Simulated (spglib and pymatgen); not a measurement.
Space group P-6m2 (No. 187); a = 3.827 Å, b = 3.827 Å, c = 3.906 Å, α = 90.00°, β = 90.00°, γ = 120.00°

| atom | site | symmetry | x | y | z |
|---|---|---|---|---|---|
| Dy | 1a | -6m2 | 0.0000 | 0.0000 | 0.0000 |
| H | 1c | -6m2 | 0.3333 | 0.6667 | 0.0000 |
| Se | 1f | -6m2 | 0.6667 | 0.3333 | 0.5000 |

In a 2×2×2 supercell of the conventional cell, repeated periodically, the H atom at (0.3333, 0.6667, 0.0000) of the first cell is removed; no atom relaxes.

### Question
What space group results, and how do the sites split?

### Answer
Hexagonal, point group -6m2 (order 12, from 12), Pearson symbol hP23. (No energy is implied.) Sites in one of the equivalent settings:

Space group P-6m2 (No. 187); a = b = 7.6537 Å, c = 7.8126 Å, α = β = 90.00°, γ = 120.00°

```tsv
atom	site	symmetry	x	y	z
Dy	3j	mm2	0.3333	0.1667	0.0000
Dy	3k	mm2	0.3333	0.1667	0.5000
Dy	1c	-6m2	0.3333	0.6667	0.0000
Dy	1d	-6m2	0.3333	0.6667	0.5000
H	1b	-6m2	0.0000	0.0000	0.5000
H	3j	mm2	0.0000	0.5000	0.0000
H	3k	mm2	0.5000	0.5000	0.5000
Se	6n	.m.	0.1667	0.3333	0.2500
Se	2i	3m.	0.6667	0.3333	0.2500
```

The structure is the DFT-relaxed one (GGA, GGA+U or r2SCAN) of Materials Project entry mp-1207186. Analysis: spglib and pymatgen, 0.01 Å.
